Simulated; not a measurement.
A self-consistent single point of YP (P1, 2 atoms in the cell) with the unnamed code.

Method: LDA (PW92), default PAW files made with PBE (plane waves; the unnamed code).

```yaml
crystal:
  lattice:
    - [3.33839, 0.00000, 0.00000]
    - [0.00000, 3.33839, 0.00000]
    - [0.00000, 0.00000, 3.33839]
  atoms:
    - { symbol: Y, position: [0.99233, 0.97297, 0.99629] }
    - { symbol: P, position: [0.50767, 0.52703, 0.50371] }
```

Reference input (self-consistent single point, DFT, LDA (PW92), plane waves, default PAW files made with PBE): basis.ecutwfc = 420 eV; kpoints.mp_grid.grid = 10 10 10; kpoints.mp_grid.shift = 0.5 0.5 0.5; hamiltonian.xc = lda; hamiltonian.pseudopotentials = {kind: paw} (the program's default PAW files); scf.occupations.method = methfessel_paxton; scf.occupations.width = 0.136 eV. This run's input differs from it in these lines:

Input for the unnamed code:
```diff
@@ -13,4 +13,3 @@
   mp_grid:
-    grid: [10, 10, 10]
-    shift: [0.5, 0.5, 0.5]
+    grid: [9, 9, 9]
 hamiltonian:
```

Output, abridged:

```
SCF iter   1: F=—  HF=-4473.784099 eV  |F-HF|=—  |Δ(HF+E_count)|=         —  Δρ=6.91e-3  dr2=1.04e-2  ethr=1.77e-3  ⟨swp⟩=5.2  Hψ=26303  notcnv=0
all-band conjugate gradients solve this SCF's bands
preconditioner: auto → none
SCF iter   2: F=—  HF=-4473.782051 eV  |F-HF|=—  |Δ(HF+E_count)|=   2.05e-3  S|Δr|=    0.00e0  Δρ=3.85e-3  dr2=3.47e-3  ethr=6.49e-5  ⟨swp⟩=1.1  Hψ=7386  notcnv=0
SCF iter   3: F=—  HF=-4473.781528 eV  |F-HF|=—  |Δ(HF+E_count)|=   5.23e-4  S|Δr|=    0.00e0  Δρ=3.66e-4  dr2=7.78e-5  ethr=2.17e-5  ⟨swp⟩=2.0  Hψ=5457  notcnv=0
SCF iter   4: F=—  HF=-4473.781505 eV  |F-HF|=—  |Δ(HF+E_count)|=   2.28e-5  S|Δr|=    0.00e0  Δρ=1.09e-4  dr2=3.87e-6  ethr=4.86e-7  ⟨swp⟩=2.2  Hψ=6770  notcnv=0
SCF iter   5: F=—  HF=-4473.781505 eV  |F-HF|=—  |Δ(HF+E_count)|=   9.21e-7  S|Δr|=    0.00e0  Δρ=2.88e-5  dr2=2.31e-7  ethr=2.42e-8  ⟨swp⟩=2.1  Hψ=5623  notcnv=0
SCF iter   6: F=-4473.781504 eV  HF=-4473.781504 eV  |F-HF|=9.13e-9  |Δ(HF+E_count)|=   6.31e-8  S|Δr|=    0.00e0  Δρ=6.23e-6  dr2=1.37e-8  ethr=6.25e-10  ⟨swp⟩=5.1  Hψ=18509  notcnv=0
SCF 1 converged in 6 iterations: F = -4473.781504 eV  dr2 = 1.37e-8
Stability not checked (fill_not_monotonic)
Free energy (F): -4473.781504 eV
Internal energy: -4473.780411 eV  (E = F + TS)
E sigma→0 (E₀):  -4473.781231 eV
Entropy (-TS):   -0.001093 eV (-0.547 meV/atom)
Fermi energy:    12.593351 eV
--- Forces (eV/Å), atoms counted from 1 ---
  atom   1  Y      0.15921623     0.53627509     0.07545135
  atom   2  P     -0.15921520    -0.53626157    -0.07545080
--- Stress (GPa, compression-positive) ---
        8.563082       0.418894       0.052955
        0.418894       5.527091       0.198535
        0.052955       0.198535       8.878444
  P = ⅓ Tr σ = 7.6562 GPa (76.562 kbar)
  The stress holds the Pulay correction. Without it, at fixed plane waves, as pw.x and ABINIT print it: P = 7.6306 GPa
```

The run converged in 6 iterations. Against the reference run the free energy rises by 4.9 meV/atom, the pressure moves little (7.61 to 7.66 GPa) and the largest force goes from 0.598 to 0.564 eV/Å.

The starting cell was generated: these elements placed on a structure prototype, without a prior relaxation; it need not be a known phase or ordering of this composition. Its atoms were displaced at random. The unnamed code's pressure includes its estimate of the finite-basis (Pulay) stress.
